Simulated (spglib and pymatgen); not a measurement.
A powder of Tl4PbSe3 is tetragonal.

Simulated powder pattern, Cu Kα, λ = 1.54184 Å (kinematic, ideal powder, no thermal factors, no anomalous dispersion; the 18 strongest lines at most, above 1 %, up to 2θ = 90°):

```json
[
 {"2θ (°)": "20.00", "I/Imax (%)": "8.8"},
 {"2θ (°)": "24.25", "I/Imax (%)": "18"},
 {"2θ (°)": "29.56", "I/Imax (%)": "8.7"},
 {"2θ (°)": "31.08", "I/Imax (%)": "18"},
 {"2θ (°)": "31.10", "I/Imax (%)": "100"},
 {"2θ (°)": "33.14", "I/Imax (%)": "53"},
 {"2θ (°)": "34.52", "I/Imax (%)": "11"},
 {"2θ (°)": "41.39", "I/Imax (%)": "11"},
 {"2θ (°)": "47.57", "I/Imax (%)": "8.4"},
 {"2θ (°)": "48.62", "I/Imax (%)": "14"},
 {"2θ (°)": "51.04", "I/Imax (%)": "10"},
 {"2θ (°)": "53.40", "I/Imax (%)": "9.4"},
 {"2θ (°)": "54.01", "I/Imax (%)": "16"},
 {"2θ (°)": "54.64", "I/Imax (%)": "6.8"},
 {"2θ (°)": "62.23", "I/Imax (%)": "21"},
 {"2θ (°)": "65.51", "I/Imax (%)": "7.2"},
 {"2θ (°)": "69.10", "I/Imax (%)": "7.6"},
 {"2θ (°)": "86.75", "I/Imax (%)": "6.9"}
]
```

Index the lines and give the lattice centring and cell parameters.

Centring I, a = b = 8.549 Å, c = 13.089 Å, α = β = γ = 90.00°. Lines: 20.00° (112), 24.25° (211), 29.56° (220), 31.08° (114), 31.10° (213), 33.14° (310), 34.52° (204), 41.39° (006), 47.57° (420), 48.62° (413), 51.04° (404), 53.40° (334), 54.01° (316), 54.64° (217), 62.23° (523), 65.51° (600), 69.10° (219), 86.75° (730). The structure behind the pattern has space group I4/mcm (No. 140); the lines alone need not fix it.

Coordinates from mp-1189804 of the Materials Project (computed, not measured). Worked out with spglib and pymatgen to 0.01 Å.
